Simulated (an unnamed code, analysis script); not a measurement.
**MnF3 monolayer: exchange from constrained states**

Wanted: the stiffness of the order of a MnF3 monolayer against turning one moment and its images, from self-consistent constrained states.

Main program and level: unnamed code; LDA, PAW (harder files).

### Step 1. The starting structure

The cell holds 8 atoms: 2 Mn and 6 F. Cell: a = 5.242 Å, b = 5.242 Å, c = 17.082 Å, α = 90.0°, β = 90.0°, γ = 115.6°. It derives from MnF3. One layer cut from the bulk crystal, 15 Å of vacuum. Vacuum lies along c.

Coordinates:

```cif
data_structure
_symmetry_space_group_name_H-M 'P 1'
_symmetry_Int_Tables_number 1
_cell_length_a 5.2418
_cell_length_b 5.2418
_cell_length_c 17.0821
_cell_angle_alpha 90.000
_cell_angle_beta 90.000
_cell_angle_gamma 115.589
_cell_volume 423.33
loop_
_atom_site_label
_atom_site_type_symbol
_atom_site_fract_x
_atom_site_fract_y
_atom_site_fract_z
_atom_site_occupancy
Mn1 Mn 0.67606 0.33635 0.50000 1
Mn2 Mn 0.33635 0.67606 0.50000 1
F3 F 0.65844 0.03139 0.43980 1
F4 F 0.03139 0.65844 0.43980 1
F5 F 0.38858 0.38858 0.43906 1
F6 F 0.62383 0.62383 0.56094 1
F7 F 0.98102 0.35397 0.56020 1
F8 F 0.35397 0.98102 0.56020 1
```

The parent crystal comes from the Materials Project, a database of computed structures, and the real compound may take another structure.

### Step 2. The collinear state

The work starts on two spin channels, which tell the size of the moments. The atoms are relaxed in it, since their places were only estimated or cut from the bulk.

Input file input.yaml:

```yaml
crystal:
  lattice:
    - [5.241841, 0.0, 0.0]
    - [-2.263993, 4.727709, 0.0]
    - [0.0, 0.0, 17.082065]
  atoms:
    - { symbol: Mn, position: [0.676062, 0.336346, 0.5], spin: 4.5 }
    - { symbol: Mn, position: [0.336346, 0.676062, 0.5], spin: -4.5 }
    - { symbol: F, position: [0.658439, 0.031393, 0.439796] }
    - { symbol: F, position: [0.031393, 0.658439, 0.439796] }
    - { symbol: F, position: [0.388582, 0.388582, 0.439057] }
    - { symbol: F, position: [0.623827, 0.623827, 0.560943] }
    - { symbol: F, position: [0.981016, 0.35397, 0.560204] }
    - { symbol: F, position: [0.35397, 0.981016, 0.560204] }
magnetization:
  spin_polarized: true
kpoints:
  mp_grid: { grid: [2, 2, 1] }
hamiltonian:
  xc: lda
  pseudopotentials: { kind: paw, source: dft }
scf:
  occupations: { method: fermi_dirac, width: 0.02 }
  max_iter: 120
  convergence: { dr2_threshold: 1.0e-08 }
relax:
  max_steps: 25
  f_tol: 0.02
```

Started as:

```
dft run input.yaml --threads 4 --pin off --max-ram 8192MiB --backend cpu --events-out ev --progress --plain --runs-dir out
```

Numbers of over 12 decimals in the logs are rounded to 6 here.

The program printed:

```text
Warning: the atoms were moved onto the symmetric positions of the space group found under crystal.symmetry.tolerance 1.0e-5 (fractional; no operation is sought that the atoms, as they stand in a round, miss by more than twice it, and no atom is moved by as much as it), and the run uses the moved positions. Before a round's move an operation carried an atom to 4.19e-6 Å from where it should land, the largest such dist [...]
Engine: dft, x86_64-unknown-linux-gnu
Pseudopotentials: kind: paw
Pseudopotential: Mn, paw, valence charge 15, recommended cutoff 720 eV (normal), Mn.paw
Pseudopotential: F, paw, valence charge 7, recommended cutoff 1050 eV (normal), F.paw
Functional definition: SPW92
  exchange = slater_x
  correlation = pw_c
Crystal: 8 atoms, lattice volume = 423.326 Å³
Basis set: ecut = 1050 eV, 32687 PW (Γ)
Bands: 49, of which v1, the nominal top of the filled ones, is band 36 counted from 1 (35 counted from 0)
Symmetry: 2 space group operations
Space group: C2 (ITA 5), of the structure as read, at distance tolerance 7.5e-5 Å
Magnetic group: BNS 12.61 (UNI 68), of the structure as read, at distance tolerance 7.5e-5 Å
k-points: 3 of 4
Non-local potential: Mn, projectors of the file, l = 0: 3, l = 1: 3, l = 2: 3, l = 3: 2
Non-local potential: F, projectors of the file, l = 0: 2, l = 1: 2, l = 2: 1
PAW form: soft (Blöchl's): semilocal exchange-correlation on the pseudo side does not see the compensation charge
PAW frozen core: Mn, regenerated for the run's functional, and the local potential with it (the file was generated under x = pbe(κ = 0.804, μ = 0.219515), c = pbe(β = 0.066725))
PAW frozen core: F, regenerated for the run's functional, and the local potential with it (the file was generated under x = pbe(κ = 0.804, μ = 0.219515), c = pbe(β = 0.066725))
PAW one-centre angular grid: Mn, 590 points (default); XC on 64 Gauss nodes
PAW one-centre angular grid: F, 110 points (default); XC on 64 Gauss nodes
Initial density: superposition of atomic densities (neutral atoms: chi_scale 0, normalization atom)
Starting moments: Σ|m| = 9 μB on 2 of 8 sites
Starting magnetic order: antiferromagnet; an inversion exchanges its spin sublattices: spin-degenerate at every k-point
Initial wavefunctions: pseudopotential atomic-orbital guess
Functional: x = slater, c = lda
SCF iter   1: F=—  HF=-12447.751783 eV  |F-HF|=—  |Δ(HF+E_count)|=         —  Δρ=3.17e-2 (↑3.17e-2 ↓3.17e-2)  dr2=1.10e1  dr2_m=8.76e-1  M=0.000 μB ∫|m|=8.008 μB  β_m=0.30  ethr=3.10e-3  ⟨swp⟩=6.7  Hψ=1164  notcnv=0  defer=12
Mixer restart at iter 1: flushing history
preconditioner: auto → Resta (q_TF=auto, 2.031 Å⁻¹)  ε∞=1.8  [insulator: Δε(μ)=0.499 eV  Ē_g=14.765 eV  σ=0.020 eV  W_gap=1.00  n_scr=60 (ndim 8)  ℏωp=13.5 eV  f_vac=0.724  D(μ)=0.00/eV (n_scr^D=0)  ε∞_Penn≈1.8  vacuum switching on, ρ_ref=1.6e-2 e/Å³]
spin=Collinear: Resta preconditioning applied to the charge; magnetization (m = ρ↑ − ρ↓) channel mixes plain (no charge-response kernel on spin).
SCF iter   2: F=—  HF=-12445.396555 eV  |F-HF|=—  |Δ(HF+E_count)|=    2.36e0  Δρ=1.44e-2 (↑1.44e-2 ↓1.44e-2)  dr2=6.94e-1  dr2_m=3.74e-1  M=-0.000 μB ∫|m|=7.953 μB  β_m=0.34  ethr=3.10e-3  ⟨swp⟩=3.0  Hψ=580  notcnv=0  defer=42
SCF iter   3: F=—  HF=-12445.356589 eV  |F-HF|=—  |Δ(HF+E_count)|=   4.00e-2  Δρ=9.01e-3 (↑9.01e-3 ↓9.01e-3)  dr2=2.14e-1  dr2_m=1.59e-1  M=-0.000 μB ∫|m|=7.887 μB  β_m=0.56  ethr=9.65e-4  ⟨swp⟩=2.0  Hψ=378  notcnv=0  defer=42
SCF iter   4: F=—  HF=-12445.447584 eV  |F-HF|=—  |Δ(HF+E_count)|=         —  Δρ=1.82e-3 (↑1.82e-3 ↓1.82e-3)  dr2=1.00e-2  dr2_m=1.04e-2  M=-0.000 μB ∫|m|=7.730 μB  β_m=0.56  ethr=2.97e-4  ⟨swp⟩=3.0  Hψ=568  notcnv=0  defer=42
SCF iter   5: F=—  HF=-12445.449300 eV  |F-HF|=—  |Δ(HF+E_count)|=   1.72e-3  Δρ=7.85e-4 (↑7.85e-4 ↓7.85e-4)  dr2=9.55e-4  dr2_m=2.00e-3  M=0.000 μB ∫|m|=7.723 μB  β_m=0.73  ethr=1.39e-5  ⟨swp⟩=2.0  Hψ=462  notcnv=0  defer=42
SCF iter   6: F=—  HF=-12445.450059 eV  |F-HF|=—  |Δ(HF+E_count)|=   7.59e-4  Δρ=6.65e-4 (↑6.65e-4 ↓6.65e-4)  dr2=4.74e-3  dr2_m=5.63e-5  M=-0.000 μB ∫|m|=7.721 μB  β_m=0.73  ethr=1.33e-6  ⟨swp⟩=2.7  Hψ=564  notcnv=0  defer=42
SCF iter   7: F=—  HF=-12445.449029 eV  |F-HF|=—  |Δ(HF+E_count)|=   1.03e-3  Δρ=7.03e-5 (↑7.03e-5 ↓7.02e-5)  dr2=1.96e-5  dr2_m=1.11e-5  M=-0.000 μB ∫|m|=7.718 μB  β_m=0.73  ethr=1.33e-6  ⟨swp⟩=2.0  Hψ=476  notcnv=0  defer=42
SCF iter   8: F=—  HF=-12445.449023 eV  |F-HF|=—  |Δ(HF+E_count)|=   5.99e-6  Δρ=3.19e-5 (↑3.12e-5 ↓3.19e-5)  dr2=4.41e-6  dr2_m=2.10e-6  M=0.000 μB ∫|m|=7.718 μB  β_m=0.70  ethr=2.72e-8  ⟨swp⟩=2.0  Hψ=502  notcnv=0  defer=42
SCF iter   9: F=—  HF=-12445.449023 eV  |F-HF|=—  |Δ(HF+E_count)|=   1.19e-7  Δρ=6.54e-6 (↑6.16e-6 ↓6.54e-6)  dr2=1.90e-7  dr2_m=9.97e-8  M=-0.000 μB ∫|m|=7.717 μB  β_m=0.80  ethr=6.12e-9  ⟨swp⟩=2.0  Hψ=510  notcnv=0  defer=42
SCF iter  10: F=—  HF=-12445.449023 eV  |F-HF|=—  |Δ(HF+E_count)|=  7.39e-10  Δρ=2.00e-6 (↑1.65e-6 ↓2.00e-6)  dr2=4.06e-8  dr2_m=2.47e-9  M=0.000 μB ∫|m|=7.717 μB  β_m=0.74  ethr=2.63e-10  ⟨swp⟩=2.5  Hψ=531  notcnv=0  defer=42
SCF iter  11: F=—  HF=-12445.449023 eV  |F-HF|=—  |Δ(HF+E_count)|=   1.14e-9  Δρ=1.32e-6 (↑1.32e-6 ↓1.15e-6)  dr2=2.00e-8  dr2_m=6.23e-10  M=-0.000 μB ∫|m|=7.717 μB  β_m=0.59  ethr=5.64e-11  ⟨swp⟩=2.0  Hψ=504  notcnv=0  defer=42
SCF iter  12: F=—  HF=-12445.449023 eV  |F-HF|=—  |Δ(HF+E_count)|=   1.99e-9  Δρ=3.15e-7 (↑2.14e-7 ↓3.15e-7)  dr2=4.24e-10  dr2_m=1.53e-10  M=-0.000 μB ∫|m|=7.717 μB  β_m=0.75  ethr=2.77e-11  ⟨swp⟩=2.2  Hψ=404  notcnv=0  defer=42
iter 13 did not close the SCF: its close was put off for the exchange–correlation potential of the local minority spin (scf_convergence_deferred on its scf_iter line)
SCF iter  13: F=-12445.449023 eV  HF=-12445.449023 eV  |F-HF|=4.67e-10  |Δ(HF+E_count)|=  3.66e-10  Δρ=2.66e-7 (↑2.66e-7 ↓1.68e-7)  dr2=5.11e-10  dr2_m=1.70e-11  M=0.000 μB ∫|m|=7.717 μB  β_m=0.62  ethr=1.00e-12  ⟨swp⟩=1.8  Hψ=809  notcnv=0
SCF iter  14: F=-12445.449023 eV  HF=-12445.449023 eV  |F-HF|=8.55e-11  |Δ(HF+E_count)|=  1.22e-10  Δρ=9.38e-8 (↑7.84e-8 ↓9.38e-8)  dr2=9.23e-11  dr2_m=5.07e-12  M=-0.000 μB ∫|m|=7.717 μB  ethr=1.00e-12  ⟨swp⟩=1.0  Hψ=713  notcnv=0
SCF 1 converged in 14 iterations: F = -12445.449023 eV  dr2 = 9.23e-11
  greatest PAW one-centre occupation: 0.999 electrons in one spin orbital (limit 2), on the Mn atom at site 1 (counted from 0), in its partial waves of l = 0
relax step   1: F+E_penalty+E_count = -12445.44902286 eV  Δ(F+E_penalty+E_count) = +0.000e0 eV  max|allowed force component| = 1.005e0 eV/Å  Δτ_max = 0.0000 Å  (14 SCF iters, accepted)
[...]
relax step   2: F+E_penalty+E_count = -12445.69009504 eV  Δ(F+E_penalty+E_count) = -2.411e-1 eV  max|allowed force component| = 5.526e-1 eV/Å  Δτ_max = 0.0534 Å  (9 SCF iters, accepted)
[...]
relax step   3: F+E_penalty+E_count = -12445.77404792 eV  Δ(F+E_penalty+E_count) = -8.395e-2 eV  max|allowed force component| = 8.008e-2 eV/Å  Δτ_max = 0.0496 Å  (10 SCF iters, accepted)
[...]
relax step   4: F+E_penalty+E_count = -12445.77851678 eV  Δ(F+E_penalty+E_count) = -4.469e-3 eV  max|allowed force component| = 3.517e-2 eV/Å  Δτ_max = 0.0135 Å  (8 SCF iters, accepted)
[...]
relax step   5: F+E_penalty+E_count = -12445.77951375 eV  Δ(F+E_penalty+E_count) = -9.970e-4 eV  max|allowed force component| = 9.340e-3 eV/Å  Δτ_max = 0.0090 Å  (8 SCF iters, accepted)
SCF converged after 8 iterations
Magnetization: 0.0000 μB (36.0000 up, 36.0000 down)
Absolute magnetization: 7.5897 μB (∫|ρ↑−ρ↓|, with the PAW one-centre terms)
Spin contamination: 3.8849 ħ² per cell (⟨S²⟩ above its minimum at these occupations)
Per-site moments (μB) at R_I (Å): [(2.990190, 0.739281), (-2.990190, 0.739281), (0.00915773, 0.739281), (-0.00915772, 0.739281), (-1.0530759811941305e-9, 0.777281), (-1.0530759758428468e-9, 0.777281), (0.00915773, 0.739281), (-0.00915772, 0.739281)]
Free energy (F): -12445.779514 eV
Harris-Foulkes:  -12445.779514 eV  (|F-HF|=5.46e-11)
Internal energy: -12445.779514 eV  (E = F + TS)
E sigma→0 (E₀):  -12445.779514 eV
Fermi energy:    -4.063523 eV
--- Per-component energies (eV) ---
  E_band       = -1680.440218
  E_kinetic    = 3058.551090
  E_local      = -47681.267533  (includes V_loc(G=0)·N_el)
  E_nonlocal   = 1366.453674
  E_hartree    = 21467.875377
  E_xc         = -933.389724
  E_vxc        = -1207.523008  (∫ρ·V_xc dr)
  E_paw        = -3100.434195  (= ΣΔE_a)
  E_vpaw       = -152.405879  (= ΣTr[D̂ρ^β])
  E_aug_tail   = 0.000653  (compensation charges beyond the density's cutoff)
  E_ewald      = 13374.984168
  E_core_change = 1.446975  (= ΣΔE_core)
  E_smearing   = -0.000000  (= −TS)
  E_closure    = 0.000000  (closes the sum)
  Σ components = -12445.779514   (vs F -12445.779514, Δ=0.00e0)
--- Forces (eV/Å), atoms counted from 1 ---
  atom   1  Mn    -0.00414121     0.00260843    -0.00000000
  atom   2  Mn     0.00414082    -0.00260818     0.00000000
  atom   3  F     -0.00225792    -0.00140164     0.00046860
  atom   4  F     -0.00028869    -0.00264188     0.00046885
  atom   5  F     -0.00588283    -0.00933971     0.00130388
  atom   6  F      0.00588281     0.00933972    -0.00130388
  atom   7  F      0.00028895     0.00264184    -0.00046860
  atom   8  F      0.00225807     0.00140142    -0.00046885
  max |Σ_I F_I| component: 8.99e-9 eV/Å
--- Relaxed structure (5 steps of the walk, 5 accepted, 0 SCFs on fresh bases) ---
  F+E_penalty+E_count = -12445.77951375 eV   max|allowed force component| = 9.340e-3 eV/Å
  atoms:
    - { symbol: Mn, position: [0.672650, 0.339758, 0.500000] }
    - { symbol: Mn, position: [0.339758, 0.672650, 0.500000] }
    - { symbol: F, position: [0.653701, 0.046626, 0.442256] }
    - { symbol: F, position: [0.046626, 0.653701, 0.442256] }
    - { symbol: F, position: [0.390785, 0.390785, 0.442799] }
    - { symbol: F, position: [0.621624, 0.621624, 0.557201] }
    - { symbol: F, position: [0.965782, 0.358708, 0.557744] }
    - { symbol: F, position: [0.358708, 0.965782, 0.557744] }
```

It took 28 s on 4 threads of Intel Xeon Platinum 8488C (Sapphire Rapids), shared host; peak memory 2.1 GiB; 1.7 min of CPU time.

Step by step:

```
step  energy less that of the first step (eV)  largest force component (eV/Å)
   1                                   0.0000                          1.0053
   2                                  -0.2411                          0.5526
   3                                  -0.3250                          0.0801
   4                                  -0.3295                          0.0352
   5                                  -0.3305                          0.0093
```

The run keeps the 2 symmetry operations that it works with, so distortions that break them were not tested.

The atoms that moved most (Å):

```csv
atom,dx,dy,dz,length
F7,-0.091,0.022,-0.042,0.102
F8,0.059,-0.072,-0.042,0.102
F3,-0.059,0.072,0.042,0.102
F4,0.091,-0.022,0.042,0.102
F6,-0.007,-0.010,-0.064,0.065
F5,0.007,0.010,0.064,0.065
Mn2,0.026,-0.016,0.000,0.030
Mn1,-0.026,0.016,0.000,0.030
```

Spin moment in the atom's sphere by atom:

| atom | spin moment in the atom's sphere (μB) |
| --- | --- |
| Mn1 | 2.99 |
| Mn2 | -2.99 |
| F3 | 0.01 |
| F4 | -0.01 |
| F5 | 0.00 |
| F6 | 0.00 |
| F7 | 0.01 |
| F8 | -0.01 |

Tables count atoms from 1; parts of the log count from 0.

The run ends antiferromagnetic, with a net moment of 0 μB a cell. Only this order was typed.

(Part 1 of 2 ends here.)

[Logs and program files are shortened in this print: banners, set-up blocks, solver, clock and traceback lines can be left out without a mark of their own.]

[Logs are printed without paths, hosts, clocks, repeated set-up lines and the standing remarks that a program may print on its own settings, such as how far it seeks lower states.]

[Hosts, paths, dates, database ids (printed as entryN), source tags and the programs' standing remarks are cut or masked in the printed files.]
